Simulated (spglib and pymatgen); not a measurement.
# TbNd in P-6m2

Space group P-6m2 (No. 187); a = b = 3.6826 Å, c = 5.8414 Å, α = β = 90.00°, γ = 120.00°

```
atom  site  symmetry       x       y       z
----  ----  --------  ------  ------  ------
Tb      1a      -6m2  0.0000  0.0000  0.0000
Nd      1d      -6m2  0.3333  0.6667  0.5000
```

Decompose the zone-centre vibrations into irreducible representations and say which are IR or Raman active.

Point group -6m2, 2 atoms in the primitive cell, 6 modes. Γ = 2E' + 2A2''. Acoustic: E' + A2''. IR active: E' + A2''. Raman active: E'. Silent: none. (Labels as in phonopy's character tables, standard setting.)

Can this crystal be polar, piezoelectric or chiral, and how many independent tensor components has it?


| Property | Value |
|---|---|
| Point group | -6m2 |
| Centre of inversion | no |
| Chiral (Sohncke) group | no |
| Spontaneous polarisation | forbidden |
| Dielectric tensor | 2 independent; non-zero ε11, ε22, ε33 |
| Piezoelectric tensor | 1 independent; non-zero d16, d21, d22 |
| Elastic tensor | 5 independent; non-zero C11, C12, C13, C22, C23, C33, C44, C55, C66 |

(Cartesian frame: a along x, b in the xy plane; Voigt indices.)

Structure: Materials Project mp-1187356, relaxed with DFT. Analysis: spglib and pymatgen, 0.01 Å.
